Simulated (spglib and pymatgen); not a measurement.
Space group Immm (No. 71); a = 4.5799 Å, b = 7.4060 Å, c = 15.3456 Å, α = β = γ = 90.00°

| atom | site | symmetry | x | y | z |
|---|---|---|---|---|---|
| Dy | 2a | mmm | 0.0000 | 0.0000 | 0.0000 |
| Dy | 4j | mm2 | 0.0000 | 0.5000 | 0.1275 |
| Ag | 8l | m.. | 0.0000 | 0.3023 | 0.3287 |
| Sn | 4i | mm2 | 0.0000 | 0.0000 | 0.2158 |
| Sn | 4h | m2m | 0.0000 | 0.1963 | 0.5000 |

Q: Expand the sites to the full conventional cell.

A: 22 atoms, in fractional coordinates:

```json
[
 {"atom": "Dy", "x": "0.0000", "y": "0.0000", "z": "0.0000"},
 {"atom": "Dy", "x": "0.5000", "y": "0.5000", "z": "0.5000"},
 {"atom": "Dy", "x": "0.0000", "y": "0.5000", "z": "0.1275"},
 {"atom": "Dy", "x": "0.0000", "y": "0.5000", "z": "0.8725"},
 {"atom": "Dy", "x": "0.5000", "y": "0.0000", "z": "0.3725"},
 {"atom": "Dy", "x": "0.5000", "y": "0.0000", "z": "0.6275"},
 {"atom": "Ag", "x": "0.0000", "y": "0.3023", "z": "0.3287"},
 {"atom": "Ag", "x": "0.0000", "y": "0.3023", "z": "0.6713"},
 {"atom": "Ag", "x": "0.0000", "y": "0.6977", "z": "0.3287"},
 {"atom": "Ag", "x": "0.0000", "y": "0.6977", "z": "0.6713"},
 {"atom": "Ag", "x": "0.5000", "y": "0.1977", "z": "0.1713"},
 {"atom": "Ag", "x": "0.5000", "y": "0.1977", "z": "0.8287"},
 {"atom": "Ag", "x": "0.5000", "y": "0.8023", "z": "0.1713"},
 {"atom": "Ag", "x": "0.5000", "y": "0.8023", "z": "0.8287"},
 {"atom": "Sn", "x": "0.0000", "y": "0.0000", "z": "0.2158"},
 {"atom": "Sn", "x": "0.0000", "y": "0.0000", "z": "0.7842"},
 {"atom": "Sn", "x": "0.5000", "y": "0.5000", "z": "0.2842"},
 {"atom": "Sn", "x": "0.5000", "y": "0.5000", "z": "0.7158"},
 {"atom": "Sn", "x": "0.0000", "y": "0.1963", "z": "0.5000"},
 {"atom": "Sn", "x": "0.0000", "y": "0.8037", "z": "0.5000"},
 {"atom": "Sn", "x": "0.5000", "y": "0.3037", "z": "0.0000"},
 {"atom": "Sn", "x": "0.5000", "y": "0.6963", "z": "0.0000"}
]
```

The structure is the DFT-relaxed one (GGA, GGA+U or r2SCAN) of Materials Project entry mp-22808. (spglib and pymatgen; tolerance 0.01 Å.)
